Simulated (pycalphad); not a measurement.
Source of the numbers: pycalphad with the COST 507 light-alloy database (1999); pressure 1 atm. The database dates from 1999; later assessments differ in places, in temperatures and in the compounds included. Amounts are mole fractions of atoms.

Problem. Compare equilibrium and Scheil-Gulliver solidification of Al-1.08Zn-9.03Sn (at.%).

Solution. Both start at the liquidus, 888 K. In full equilibrium the last liquid goes at 494 K (range 394 K), and at 480 K the alloy holds fcc + bct (Sn). With no diffusion in the solid (Scheil-Gulliver, steps of 2 K) the liquid lasts to an invariant point at 471 K (range 417 K), where the last 0.04 of it freezes; the solid then holds fcc 0.91, bct (Sn) 0.09, hcp (Zn) 0.01.

```tsv
last step ahead of the change, T (K)	liquid left there	liquid composition there (at.%)	solids forming below it
888	1.00	1.1 Zn, 9.0 Sn	fcc
488	0.10	5.8 Zn, 92.7 Sn	bct (Sn) + fcc
471	0.04	13.4 Zn, 85.4 Sn	bct (Sn) + fcc + hcp (Zn)
```
Solids once formed stay as they are in this model, so peritectic reactions do not proceed; the changes are located to one step.
